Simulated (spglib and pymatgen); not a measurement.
Space group I4/mmm (No. 139); a = 4.271 Å, b = 4.271 Å, c = 10.177 Å, α = 90.00°, β = 90.00°, γ = 90.00°

```tsv
atom	site	symmetry	x	y	z
Gd	2a	4/mmm	0.0000	0.0000	0.0000
Si	4e	4mm	0.0000	0.0000	0.3871
Au	4d	-4m2	0.0000	0.5000	0.2500
```

In the conventional cell, repeated periodically, the Au atom at (0.0000, 0.5000, 0.2500) of the first cell is removed; no atom relaxes.

Task: Give the symmetry of the changed crystal and its independent sites.

Result: Tetragonal, point group -42m (order 8, from 16), Pearson symbol tP9. Geometry alone; nothing is said of energy. Sites in one of the equivalent settings:

Space group P-4m2 (No. 115); a = 4.2705 Å, b = 4.2705 Å, c = 10.1767 Å, α = 90.00°, β = 90.00°, γ = 90.00°

```
atom  site  symmetry       x       y       z
----  ----  --------  ------  ------  ------
Gd      2g      2mm.  0.0000  0.5000  0.2500
Si      2g      2mm.  0.5000  0.0000  0.1371
Au      1a      -4m2  0.0000  0.0000  0.0000
Si      2g      2mm.  0.5000  0.0000  0.3629
Au      1d      -4m2  0.0000  0.0000  0.5000
Au      1c      -4m2  0.5000  0.5000  0.5000
```

The structure is the DFT-relaxed one (GGA, GGA+U or r2SCAN) of Materials Project entry mp-22615. Worked out with spglib and pymatgen to 0.01 Å.
